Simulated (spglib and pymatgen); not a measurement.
**YbAlNi in P-62m**

Space group P-62m (No. 189); a = b = 6.7429 Å, c = 4.1210 Å, α = β = 90.00°, γ = 120.00°

```json
[
 {"atom": "Yb", "site": "3g", "symmetry": "m2m", "x": "0.5819", "y": "0.5819", "z": "0.5000"},
 {"atom": "Al", "site": "3f", "symmetry": "m2m", "x": "0.2350", "y": "0.2350", "z": "0.0000"},
 {"atom": "Ni", "site": "2c", "symmetry": "-6..", "x": "0.3333", "y": "0.6667", "z": "0.0000"},
 {"atom": "Ni", "site": "1b", "symmetry": "-62m", "x": "0.0000", "y": "0.0000", "z": "0.5000"}
]
```

All Ni atoms are moved by 0.15 Å along [100], the rest is kept.

### Question
What space group results, and how do the sites split?

### Answer
Orthorhombic, point group mm2 (order 4, from 12), Pearson symbol oS18. Sites in one of the equivalent settings:

Space group Amm2 (No. 38); a = 4.1210 Å, b = 11.6790 Å, c = 6.7429 Å, α = β = γ = 90.00°

| atom | site | symmetry | x | y | z |
|---|---|---|---|---|---|
| Yb | 2b | mm2 | 0.5000 | 0.5000 | 0.9181 |
| Yb | 4e | m.. | 0.5000 | 0.2909 | 0.2909 |
| Al | 2a | mm2 | 0.0000 | 0.0000 | 0.7650 |
| Al | 4d | m.. | 0.0000 | 0.1175 | 0.1175 |
| Ni | 4d | m.. | 0.0000 | 0.3333 | 0.0222 |
| Ni | 2b | mm2 | 0.5000 | 0.5000 | 0.5222 |

Structure: Materials Project mp-1078733, relaxed with DFT. Worked out with spglib and pymatgen to 0.01 Å.
